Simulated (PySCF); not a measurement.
Gas-phase reaction: 3 BF2OH → 2 BF3 + B(OH)3

Computed with PySCF (xtb for GFN2) and rigid-rotor harmonic-oscillator thermochemistry at 1 bar. † marks an energy on the PBE0/def2-TZVP geometry and frequencies; other levels use their own. CCSD(T) freezes the core. 6-31G* has spherical d functions here. All species are closed-shell singlets. B3LYP is the form with VWN-RPA correlation. BF2OH: computed as isolated molecules; such fragments, hydroxides, amides, oligomers or adducts are transient or little studied in the gas. CCSD(T) isn't extrapolated to the basis-set limit; its ΔH°(298 K) is 10.3 kJ in def2-SVP and 9.2 kJ in def2-TZVPP. The harmonic model lacks anharmonicity and excited electronic states, which grow with temperature; levels with a mode under 35 cm⁻¹ are left out. Internal rotation in BF2OH, B(OH)3 is treated as a harmonic vibration of one conformer, which makes the entropy rough.

ΔH° and ΔS° at 298 K: B3LYP/6-31G* 10 kJ, -38 J/K; CCSD(T)/def2-SVP† 10 kJ, -38 J/K; GFN2-xTB 43 kJ, -38 J/K; HF/6-31G* 9 kJ, -38 J/K.

Task: With the heat capacities included, give log10 K (1 bar) at 500, 1400, 1600, 2000, 2500 K from B3LYP/6-31G*, CCSD(T)/def2-SVP†, GFN2-xTB, HF/6-31G*.

Result: 
| T (K) | B3LYP/6-31G* | CCSD(T)/def2-SVP† | GFN2-xTB | HF/6-31G* |
|---|---|---|---|---|
| 500 | -3.0 | -3.0 | -6.4 | -3.0 |
| 1400 | -2.3 | -2.3 | -3.6 | -2.3 |
| 1600 | -2.3 | -2.3 | -3.4 | -2.3 |
| 2000 | -2.2 | -2.2 | -3.1 | -2.2 |
| 2500 | -2.2 | -2.2 | -2.9 | -2.2 |
